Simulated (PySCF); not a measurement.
Precursor series Zr F-OH. Isolated molecules, 0 K electronic values unless said otherwise. One relaxed conformer stands for each flexible species; it need not be the lowest.

Quantity: redistribution energy (mixed species minus the weighted end members), in kJ/mol.

Level 1: TPSSh-D3(BJ)/def2-TZVP // r2SCAN-D4/def2-SVP (PySCF)
Level 2: B3LYP/6-31G* (LANL2DZ on Zr) // r2SCAN-D4/def2-SVP (PySCF)
Level 3: PBE/6-31G* (LANL2DZ on Zr) // r2SCAN-D4/def2-SVP (PySCF)
Level 4: SVWN5/6-31G* (LANL2DZ on Zr) // r2SCAN-D4/def2-SVP (PySCF)

```tsv
species	level 1	level 2	level 3	level 4
1 of 4 F replaced by OH: [Zr(F)3(OH)]	-8.31	-9.18	-8.57	-9.14
3 of 4 F replaced by OH: [Zr(F)(OH)3]	-8.57	-10.06	-9.67	-10.01
2 of 4 F replaced by OH: [Zr(F)2(OH)2]	-11.32	-13.03	-12.39	-12.90
```
